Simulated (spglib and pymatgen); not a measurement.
A powder of GdOF is trigonal.

Simulated powder pattern, Co Kα, λ = 1.79026 Å (kinematic, ideal powder, no thermal factors, no anomalous dispersion; the 18 strongest lines at most, above 1 %, up to 2θ = 90°):

```
2θ (°)  I/Imax (%)
------  ----------
16.03          3.2
32.39           31
32.93          100
38.05           38
41.53          3.5
49.45          2.6
49.84          5.4
54.54           32
55.25           36
64.87           12
65.52           26
65.84           15
69.06          7.8
70.50          3.0
77.29          4.3
81.37          9.8
82.73          2.9
89.44          3.5
```

**Question.** Assign Miller indices and find the cell.

**Answer.** Centring R, a = 3.8607 Å, b = 3.8607 Å, c = 19.2592 Å, α = 90.00°, β = 90.00°, γ = 120.00°. Lines: 16.03° (0003), 32.39° (0006), 32.93° (0 1 -1 2), 38.05° (1 0 -1 4), 41.53° (0 1 -1 5), 49.45° (0009), 49.84° (1 0 -1 7), 54.54° (0 1 -1 8), 55.25° (1 1 -2 0), 64.87° (1 0 -1 10), 65.52° (1 1 -2 6), 65.84° (2 0 -2 2), 69.06° (0 2 -2 4), 70.50° (0 1 -1 11), 77.29° (1 1 -2 9), 81.37° (2 0 -2 8), 82.73° (1 0 -1 13), 89.44° (0 1 -1 14). The structure behind the pattern has space group R-3m, hexagonal axes (No. 166); the lines alone need not fix it.

Structure: Materials Project mp-753721, relaxed with DFT. (spglib and pymatgen; tolerance 0.01 Å.)
